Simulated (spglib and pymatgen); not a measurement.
Ta$_{2}$Sn$_{2}$O$_{7}$: a form to analyse

```
CELL_PARAMETERS angstrom
      0.00000     5.36426     5.36426
      5.36426     0.00000     5.36426
      5.36426     5.36426     0.00000
ATOMIC_POSITIONS crystal
  Ta 0.62500 0.62500 0.62500
  Ta 0.12500 0.62500 0.62500
  Ta 0.62500 0.62500 0.12500
  Ta 0.62500 0.12500 0.62500
  Sn 0.12500 0.12500 0.12500
  Sn 0.62500 0.12500 0.12500
  Sn 0.12500 0.12500 0.62500
  Sn 0.12500 0.62500 0.12500
  O  0.25000 0.25000 0.25000
  O  0.00000 0.00000 0.00000
  O  0.56298 0.93702 0.56298
  O  0.31298 0.68702 0.68702
  O  0.93702 0.56298 0.93702
  O  0.68702 0.31298 0.31298
  O  0.56298 0.56298 0.93702
  O  0.68702 0.31298 0.68702
  O  0.93702 0.93702 0.56298
  O  0.31298 0.68702 0.31298
  O  0.93702 0.56298 0.56298
  O  0.68702 0.68702 0.31298
  O  0.56298 0.93702 0.93702
  O  0.31298 0.31298 0.68702
```

Question: Convert this structure to an XYZ file.

Answer: 
```xyz
22
Lattice="0.0000 5.3643 5.3643 5.3643 0.0000 5.3643 5.3643 5.3643 0.0000" Properties=species:S:1:pos:R:3 pbc="T T T"
Ta     6.7053     6.7053     6.7053
Ta     6.7053     4.0232     4.0232
Ta     4.0232     4.0232     6.7053
Ta     4.0232     6.7053     4.0232
Sn     1.3411     1.3411     1.3411
Sn     1.3411     4.0232     4.0232
Sn     4.0232     4.0232     1.3411
Sn     4.0232     1.3411     4.0232
O      2.6821     2.6821     2.6821
O      0.0000     0.0000     0.0000
O      8.0464     6.0399     8.0464
O      7.3707     5.3643     5.3643
O      8.0464    10.0528     8.0464
O      3.3578     5.3643     5.3643
O      8.0464     8.0464     6.0399
O      5.3643     7.3707     5.3643
O      8.0464     8.0464    10.0528
O      5.3643     3.3578     5.3643
O      6.0399     8.0464     8.0464
O      5.3643     5.3643     7.3707
O     10.0528     8.0464     8.0464
O      5.3643     5.3643     3.3578
```

The structure is the DFT-relaxed one (GGA, GGA+U or r2SCAN) of Materials Project entry mp-3593. Analysis: spglib and pymatgen, 0.01 Å.
